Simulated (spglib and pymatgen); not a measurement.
The cell below is in an arbitrary setting: basis, origin, orientation and order of atoms are not standard.

```
CELL_PARAMETERS angstrom
      6.11782     7.96848     3.34405
     -0.24852    -8.37323    -0.74184
      3.09794     4.68571    -6.25859
ATOMIC_POSITIONS crystal
  C  0.25443 0.60532 0.17596
  C  0.75443 0.10532 0.17596
  Ge 0.50443 0.44607 0.17596
  Ge 0.00443 0.94607 0.76671
  Ge 0.00443 0.35532 0.58521
  Ge 0.50443 0.26457 0.58521
  Ge 0.00443 0.76457 0.17596
  Ge 0.50443 0.85532 0.76671
  Ho 0.50443 0.85532 0.39608
  Ho 0.75443 0.43865 0.84263
  Ho 0.25443 0.27199 0.50930
  Ho 0.25443 0.93865 0.84263
  Ho 0.00443 0.57544 0.39608
  Ho 0.75443 0.77199 0.50930
  Ho 0.00443 0.35532 0.95584
  Ho 0.50443 0.07544 0.17596
  Ho 0.50443 0.63520 0.95584
  Ho 0.00443 0.13520 0.17596
```

Question: Find the space group, the conventional cell and the occupied Wyckoff positions.

Answer: Hexagonal, point group 6/mmm, Pearson symbol hP18; the primitive cell holds 18 atoms. Sites, in one of the equivalent choices of origin:

Space group P6₃/mcm (No. 193); a = b = 8.4097 Å, c = 6.4330 Å, α = β = 90.00°, γ = 120.00°

| atom | site | symmetry | x | y | z |
|---|---|---|---|---|---|
| Ho | 4d | 3.2 | 0.3333 | 0.6667 | 0.0000 |
| Ho | 6g | m2m | 0.2201 | 0.2201 | 0.2500 |
| Ge | 6g | m2m | 0.5907 | 0.5907 | 0.2500 |
| C | 2b | -3.m | 0.0000 | 0.0000 | 0.0000 |

The structure is the DFT-relaxed one (GGA, GGA+U or r2SCAN) of Materials Project entry mp-1105990. By spglib and pymatgen, symprec 0.01 Å.
